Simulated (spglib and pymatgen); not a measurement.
## Hf3Te2: one structure

A powder of Hf₃Te₂ is tetragonal.

Simulated powder pattern, Co Kα, λ = 1.79026 Å (kinematic, ideal powder, no thermal factors, no anomalous dispersion; the 18 strongest lines at most, above 1 %, up to 2θ = 90°):

| 2θ (°) | I/Imax (%) |
|---|---|
| 10.98 | 53 |
| 22.06 | 13 |
| 39.87 | 100 |
| 40.20 | 78 |
| 41.80 | 10 |
| 46.32 | 7.5 |
| 48.87 | 46 |
| 58.16 | 28 |
| 59.24 | 4.6 |
| 59.38 | 3.9 |
| 70.04 | 6.3 |
| 72.16 | 5.4 |
| 72.83 | 37 |
| 79.32 | 24 |
| 83.97 | 16 |
| 85.98 | 3.6 |
| 86.84 | 9.8 |
| 87.77 | 3.3 |

### Question
What lattice and cell parameters give these lines?

### Answer
Centring I, a = 3.684 Å, b = 3.684 Å, c = 18.717 Å, α = 90.00°, β = 90.00°, γ = 90.00°. Lines: 10.98° (002), 22.06° (004), 39.87° (105), 40.20° (110), 41.80° (112), 46.32° (114), 48.87° (107), 58.16° (200), 59.24° (109), 59.38° (202), 70.04° (0 0 12), 72.16° (1 1 10), 72.83° (215), 79.32° (217), 83.97° (1 1 12), 85.98° (2 0 10), 86.84° (220), 87.77° (219). The structure behind the pattern has space group I4/mmm (No. 139); the lines alone need not fix it.

The structure is the DFT-relaxed one (GGA, GGA+U or r2SCAN) of Materials Project entry mp-28919. Analysis: spglib and pymatgen, 0.01 Å.
